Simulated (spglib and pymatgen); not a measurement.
This cell was written in a non-standard basis with a shifted origin.

```
CELL_PARAMETERS angstrom
     -3.89120     0.00000     3.87346
     -1.94560   -13.73198     3.87346
      1.94560   -13.73198     3.87346
ATOMIC_POSITIONS crystal
  Ba 0.67827 0.79080 0.25703
  Ba 0.21987 0.97840 0.52783
  Cu 0.87419 0.74692 0.60499
  Cu 0.32791 0.56634 0.33185
  Cu 0.02395 0.02228 0.17987
  Cu 0.57023 0.20286 0.45301
  Er 0.94907 0.38460 0.39243
  O  0.55129 0.73127 0.94354
  O  0.34685 0.03793 0.84132
  O  0.05149 0.73097 0.94364
  O  0.84665 0.03823 0.84122
  O  0.73943 0.94906 0.53761
  O  0.88599 0.22922 0.11089
  O  0.01215 0.53998 0.67397
  O  0.15871 0.82014 0.24725
```

### Question
Determine the space group and list the independent atoms.

### Answer
Orthorhombic, point group mmm, Pearson symbol oS30; the primitive cell holds 15 atoms. Sites, in one of the equivalent choices of origin:

Space group Cmmm (No. 65); a = 3.8912 Å, b = 27.4640 Å, c = 3.8735 Å, α = β = γ = 90.00°

| atom | site | symmetry | x | y | z |
|---|---|---|---|---|---|
| Ba | 4j | m2m | 0.5000 | 0.1354 | 0.5000 |
| Er | 2c | mmm | 0.0000 | 0.5000 | 0.5000 |
| Cu | 4i | m2m | 0.0000 | 0.0606 | 0.0000 |
| Cu | 4i | m2m | 0.0000 | 0.2126 | 0.0000 |
| O | 4i | m2m | 0.0000 | 0.2815 | 0.0000 |
| O | 4i | m2m | 0.0000 | 0.4489 | 0.0000 |
| O | 4j | m2m | 0.5000 | 0.4488 | 0.5000 |
| O | 4i | m2m | 0.0000 | 0.1452 | 0.0000 |

The structure is the DFT-relaxed one (GGA, GGA+U or r2SCAN) of Materials Project entry mp-6583. Worked out with spglib and pymatgen to 0.01 Å.
